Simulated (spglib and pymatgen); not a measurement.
**Nd(MnCo2)4 in I4/mmm**

Space group I4/mmm (No. 139); a = b = 8.456 Å, c = 4.537 Å, α = β = γ = 90.00°

```tsv
atom	site	symmetry	x	y	z
Nd	2a	4/mmm	0.0000	0.0000	0.0000
Mn	8f	..2/m	0.2500	0.2500	0.2500
Co	8i	m2m.	0.0000	0.3608	0.0000
Co	8j	m2m.	0.0000	0.2319	0.5000
```

Describe the stacking of atomic layers parallel to (110) and the surface mesh of an ideal cut.

Surface mesh 4.537 Å × 6.395 Å, angle 110.8°, area 27.13 Å². The stacking repeats (up to a lateral shift) every 5.980 Å. Layers (atoms within 0.1 Å grouped), per mesh:

| layer | height (Å) | atoms | gap to next (Å) |
|---|---|---|---|
| 1 | 0.00 | Co2 | 0.77 |
| 2 | 0.77 | Co2 | 0.83 |
| 3 | 1.60 | Mn2 | 0.83 |
| 4 | 2.44 | Co2 | 0.77 |
| 5 | 3.21 | Co2 | 1.39 |
| 6 | 4.59 | Nd Mn2 | 1.39 |

Structure: Materials Project mp-1104681, relaxed with DFT. By spglib and pymatgen, symprec 0.01 Å.
